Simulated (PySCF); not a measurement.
Gas-phase reaction: 3 WO2F2 + 2 O3 = 3 WO3 + 3 F2O

Computed with PySCF and rigid-rotor harmonic-oscillator thermochemistry at 1 bar. † marks an energy on the PBE0/def2-TZVP geometry and frequencies; other levels use their own. MP2 and CCSD(T) freeze the core. All species are closed-shell singlets. W: scalar-relativistic def2 core potential, no spin-orbit coupling. WO2F2: computed as isolated molecules; such fragments, hydroxides, amides, oligomers or adducts are transient or little studied in the gas. MP2 isn't extrapolated to the basis-set limit. CCSD(T) isn't extrapolated to the basis-set limit. Strong static correlation: O3. Warning, large T1 diagnostic: O3, WO2F2, WO3 (CCSD(T)/def2-SVP†, CCSD(T)/def2-TZVPP†).

| level | ΔH°(298 K), kJ |
|---|---|
| BLYP/def2-TZVP† | 1697 |
| CCSD(T)/def2-SVP† | (withheld) |
| CCSD(T)/def2-TZVPP† | (withheld) |
| M06-2X/def2-TZVP† | (withheld) |
| MP2/def2-TZVPP† | 1852 |
| PBE/def2-SVP | 1748 |
| PBE/def2-TZVP† | 1718 |
| PBE0/def2-TZVP | 1761 |
| ωB97X-V/def2-TZVP† | (withheld) |

Problem. Some entries are withheld; supply them.

Solution. 
- CCSD(T)/def2-SVP†, ΔH°(298 K), kJ: 1797
- CCSD(T)/def2-TZVPP†, ΔH°(298 K), kJ: 1795
- M06-2X/def2-TZVP†, ΔH°(298 K), kJ: 1761
- ωB97X-V/def2-TZVP†, ΔH°(298 K), kJ: 1795
